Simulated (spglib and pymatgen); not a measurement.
Space group I-4m2 (No. 119); a = b = 4.224 Å, c = 10.853 Å, α = β = γ = 90.00°

```json
[
 {"atom": "Sm", "site": "2a", "symmetry": "-4m2", "x": "0.0000", "y": "0.0000", "z": "0.0000"},
 {"atom": "Ga", "site": "2c", "symmetry": "-4m2", "x": "0.0000", "y": "0.5000", "z": "0.2500"},
 {"atom": "Ga", "site": "4e", "symmetry": "2mm.", "x": "0.0000", "y": "0.0000", "z": "0.3883"},
 {"atom": "Ag", "site": "2d", "symmetry": "-4m2", "x": "0.5000", "y": "0.0000", "z": "0.2500"}
]
```

Q: Expand the sites to the full conventional cell.

A: 10 atoms, in fractional coordinates:

```csv
atom,x,y,z
Sm,0.0000,0.0000,0.0000
Sm,0.5000,0.5000,0.5000
Ga,0.0000,0.5000,0.2500
Ga,0.5000,0.0000,0.7500
Ga,0.0000,0.0000,0.3883
Ga,0.0000,0.0000,0.6117
Ga,0.5000,0.5000,0.1117
Ga,0.5000,0.5000,0.8883
Ag,0.0000,0.5000,0.7500
Ag,0.5000,0.0000,0.2500
```

Structure: Materials Project mp-1218984, relaxed with DFT. Analysis: spglib and pymatgen, 0.01 Å.
